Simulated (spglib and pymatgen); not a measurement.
```cif
data_Br12Cd4Rb4
_chemical_formula_sum 'Rb4 Cd4 Br12'
_space_group_name_H-M_alt 'Pnma'
_space_group_IT_number 62
_space_group_name_Hall '-P 2ac 2n'
_cell_length_a 9.55091
_cell_length_b 4.24742
_cell_length_c 15.79276
_cell_angle_alpha 90.000
_cell_angle_beta 90.000
_cell_angle_gamma 90.000
loop_
_atom_site_label
_atom_site_type_symbol
_atom_site_symmetry_multiplicity
_atom_site_Wyckoff_symbol
_atom_site_fract_x
_atom_site_fract_y
_atom_site_fract_z
_atom_site_occupancy
Rb1 Rb 4 c 0.43101 0.25000 0.17378 1
Cd1 Cd 4 c 0.16476 0.25000 0.94462 1
Br1 Br 4 c 0.21757 0.75000 0.29110 1
Br2 Br 4 c 0.16898 0.25000 0.50463 1
Br3 Br 4 c 0.02641 0.25000 0.10099 1
```

**Question.** Which lines does a powder of this crystal give with Cu Kα1 radiation (λ = 1.54056 Å)?

**Answer.** Simulated powder pattern, Cu Kα1, λ = 1.54056 Å (kinematic, ideal powder, no thermal factors, no anomalous dispersion; the 30 strongest lines at most, above 1 %, up to 2θ = 90°):

| 2θ (°) | I/Imax (%) | hkl |
|---|---|---|
| 10.82 | 18 | (101) |
| 11.20 | 28 | (002) |
| 14.54 | 19 | (102) |
| 23.59 | 18 | (111) |
| 25.16 | 11 | (203) |
| 28.09 | 12 | (210) |
| 28.55 | 34 | (113) |
| 28.67 | 84 | (211) |
| 29.33 | 34 | (204) |
| 29.77 | 43 | (105) |
| 30.24 | 19 | (302) |
| 30.33 | 100 | (212) |
| 35.34 | 16 | (106) |
| 35.39 | 31 | (015) |
| 36.22 | 8.8 | (304) |
| 37.05 | 11 | (312) |
| 41.49 | 16 | (403) |
| 42.18 | 35 | (314) |
| 42.53 | 40 | (020) |
| 44.37 | 9.2 | (207) |
| 45.00 | 12 | (412) |
| 46.52 | 29 | (117) |
| 46.90 | 15 | (413) |
| 51.92 | 10.0 | (118) |
| 52.50 | 13 | (224) |
| 52.78 | 16 | (125) |
| 59.16 | 9.2 | (602)+(318) |
| 60.16 | 13 | (309) |
| 60.93 | 9.7 | (423) |
| 76.44 | 13 | (329) |

Structure: Materials Project mp-27400, relaxed with DFT. By spglib and pymatgen, symprec 0.01 Å.
